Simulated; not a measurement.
Input for the program: R-PBE/def2-TZVPP on C5H5Cl (SMILES C#C/C=C(/C)Cl).

Input for the program:
```yaml
crystal:
  periodic: [false, false, false]
  atoms:
    - {symbol: C, position_ang: [2.97137670, 0.64233804, -0.01924062]}
    - {symbol: C, position_ang: [1.86718033, 0.17618543, -0.12000738]}
    - {symbol: C, position_ang: [0.59025986, -0.41348199, -0.24201271]}
    - {symbol: C, position_ang: [-0.58293075, 0.23063521, -0.22512768]}
    - {symbol: C, position_ang: [-1.91588418, -0.42169529, -0.35656437]}
    - {symbol: Cl, position_ang: [-0.64136119, 1.96008556, -0.03961542]}
    - {symbol: H, position_ang: [3.94044780, 1.06728266, 0.07094782]}
    - {symbol: H, position_ang: [0.55632238, -1.49151577, -0.36081259]}
    - {symbol: H, position_ang: [-2.45215056, -0.03013211, -1.22371232]}
    - {symbol: H, position_ang: [-1.80186037, -1.49963111, -0.46862718]}
    - {symbol: H, position_ang: [-2.53140002, -0.22007062, 0.52282967]}
basis:
  gaussian:
    orbitals: def2-TZVPP
hamiltonian:
  xc: {name: PBE}
scf: {lower_state_search: off}
```

The head of its log:

```
WARN dft: RAYON_NUM_THREADS=4 ignored (pool sized by the plan → 4); use --threads N
Functional definition: PBE
these checks for a lower state are left out or cut short: stability, starts, cluster_reference, orbital_swaps, neighbouring_geometries, increment
integrals: 0.21 GiB planned
1489 factors; their error is unknown
mean field: 1.46 GiB planned
mean field evaluation 1: about -17757.4368 eV, gradient 8.9e1 eV
mean field evaluation 2: about -17718.1598 eV, gradient 1.5e2 eV
```

Q: Predict the final total energy.

A: -653.2979 hartree.
